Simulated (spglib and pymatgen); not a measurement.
Simulated powder pattern, Co Kα, λ = 1.79026 Å (kinematic, ideal powder, no thermal factors, no anomalous dispersion; the 14 strongest lines at most, above 1 %, up to 2θ = 90°):

```csv
2θ (°),I/Imax (%)
33.28,100
35.65,44
36.75,80
42.11,25
43.94,30
44.06,15
45.96,23
51.30,12
54.59,16
62.58,23
67.71,21
71.26,31
71.35,13
82.16,13
```

Which structure gives this pattern?
(A) Ho2Ga8Fe, P4/mmm (No. 123), a = b = 4.2459 Å, c = 11.0658 Å, α = β = γ = 90.00°
(B) HoCoC2, Amm2 (No. 38), a = 3.5279 Å, b = 4.4655 Å, c = 5.9512 Å, α = β = γ = 90.00°
(C) HoFeCo, Imma (No. 74), a = 5.1867 Å, b = 5.2162 Å, c = 6.9693 Å, α = β = γ = 90.00°
(D) Ho2FeC4, Ibam (No. 72), a = 7.4145 Å, b = 9.5461 Å, c = 4.9833 Å, α = β = γ = 90.00°

D, Ho2FeC4, Ibam (No. 72), a = 7.4145 Å, b = 9.5461 Å, c = 4.9833 Å, α = β = γ = 90.00°

Other candidates: HoCoC2, DFT-relaxed, Materials Project mp-9241; HoFeCo, DFT-relaxed, Materials Project mp-1223978; Ho2Ga8Fe, DFT-relaxed, Materials Project mp-1102211.

Coordinates from mp-1103948 of the Materials Project (computed, not measured). By spglib and pymatgen, symprec 0.01 Å.
